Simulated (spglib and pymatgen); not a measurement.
**K2SnHgTe4 in I-42m**

Space group I-42m (No. 121); a = b = 8.7871 Å, c = 7.4717 Å, α = β = γ = 90.00°

```json
[
 {"atom": "K", "site": "4c", "symmetry": "222.", "x": "0.0000", "y": "0.5000", "z": "0.0000"},
 {"atom": "Sn", "site": "2a", "symmetry": "-42m", "x": "0.0000", "y": "0.0000", "z": "0.0000"},
 {"atom": "Hg", "site": "2b", "symmetry": "-42m", "x": "0.0000", "y": "0.0000", "z": "0.5000"},
 {"atom": "Te", "site": "8i", "symmetry": "..m", "x": "0.1754", "y": "0.1754", "z": "0.2378"}
]
```

In the conventional cell, repeated periodically, the Hg atom at (0.0000, 0.0000, 0.5000) of the first cell is replaced by Sc; no atom relaxes.

### Question
What space group results, and how do the sites split?

### Answer
Tetragonal, point group -42m (order 8, from 8), Pearson symbol tP16. Geometry alone; nothing is said of energy. Sites in one of the equivalent settings:

Space group P-42m (No. 111); a = 8.787 Å, b = 8.787 Å, c = 7.472 Å, α = 90.00°, β = 90.00°, γ = 90.00°

```
atom  site  symmetry       x       y       z
----  ----  --------  ------  ------  ------
K       2e      222.  0.0000  0.5000  0.0000
Sn      1a      -42m  0.0000  0.0000  0.0000
Sc      1c      -42m  0.0000  0.0000  0.5000
Te      4n       ..m  0.1754  0.1754  0.2378
Te      4n       ..m  0.3246  0.3246  0.7378
K       2f      222.  0.0000  0.5000  0.5000
Sn      1b      -42m  0.5000  0.5000  0.5000
Hg      1d      -42m  0.5000  0.5000  0.0000
```

Coordinates from mp-1223855 of the Materials Project (computed, not measured). Worked out with spglib and pymatgen to 0.01 Å.
